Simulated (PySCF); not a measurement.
Gas-phase reaction: 4 InH + O2 ⇌ 2 In2O + 2 H2

Energies from PySCF, thermal terms from the rigid-rotor harmonic-oscillator model, ideal gas at 1 bar. † marks an energy on the PBE0/def2-TZVP geometry and frequencies; other levels use their own. MP2 and CCSD(T) freeze the core. Open shells (unrestricted): O2 (multiplicity 3); the rest are closed-shell singlets. B3LYP is the form with VWN-RPA correlation. In: scalar-relativistic def2 core potential, no spin-orbit coupling. InH: computed as isolated molecules; such fragments, hydroxides, amides, oligomers or adducts are transient or little studied in the gas. MP2 isn't extrapolated to the basis-set limit. CCSD(T) isn't extrapolated to the basis-set limit.

```
level               ΔH°(298 K), kJ
------------------  --------------
B3LYP/def2-TZVP†              -832
BLYP/def2-TZVP†               -844
CCSD(T)/def2-SVP†             -810
MP2/def2-TZVPP†               -970
PBE0/def2-QZVP†                [?]
PBE0/def2-SVP†                 [?]
PBE0/def2-TZVP                -815
r2SCAN/def2-TZVP†              [?]
LDA/def2-TZVP†                 [?]
ωB97M-V/def2-TZVP†            -847
```

Question: Some entries are withheld; supply them.

Answer: 
- PBE0/def2-QZVP†, ΔH°(298 K), kJ: -823
- PBE0/def2-SVP†, ΔH°(298 K), kJ: -772
- r2SCAN/def2-TZVP†, ΔH°(298 K), kJ: -864
- LDA/def2-TZVP†, ΔH°(298 K), kJ: -905
